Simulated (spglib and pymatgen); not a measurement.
```
CeAl2Pd5
1.0
   -2.08156     2.08156     7.45934
    2.08156    -2.08156     7.45934
    2.08156     2.08156    -7.45934
Ce Al Pd
1 2 5
Cartesian
  0.00000   0.00000   7.45934
  0.00000   0.00000   3.67850
  0.00000   0.00000  11.24019
  0.00000   2.08156   2.17738
  2.08156   0.00000   5.28196
  2.08156   0.00000   2.17738
  0.00000   2.08156   5.28196
  0.00000   0.00000   0.00000
```

### Question
Give the reciprocal lattice vectors (with 2π) and the volume of the Brillouin zone.

### Answer
rows in 1/Å:
```
0.0000  1.5092  0.4212
1.5092  0.0000  0.4212
1.5092  1.5092  0.0000
```

Zone volume 1.919 Å⁻³.

### Question
Reduce the Γ-centred 12×12×12 Monkhorst–Pack mesh by symmetry and time reversal: how many points are left?

### Answer
163 of 1728.

### Question
Which high-symmetry points and path would a band plot use?

### Answer
This is not unique; one that fits is the path of Hinuma et al. (seekpath, lattice type tI2): Γ–X, X–P, P–N, N–Γ, Γ–M, M–S, S_0–Γ, X–R, G–M.

| point | k1 | k2 | k3 |
|---|---|---|---|
| Γ | 0.0000 | 0.0000 | 0.0000 |
| X | 0.0000 | 0.0000 | 0.5000 |
| P | 0.2500 | 0.2500 | 0.2500 |
| N | 0.0000 | 0.5000 | 0.0000 |
| M | 0.5000 | 0.5000 | -0.5000 |
| S | 0.2695 | 0.7305 | -0.2695 |
| S_0 | -0.2695 | 0.2695 | 0.2695 |
| R | -0.0389 | 0.0389 | 0.5000 |
| G | 0.5000 | 0.5000 | -0.0389 |

The structure is the DFT-relaxed one (GGA, GGA+U or r2SCAN) of Materials Project entry mp-1025445. (spglib and pymatgen; tolerance 0.01 Å.)
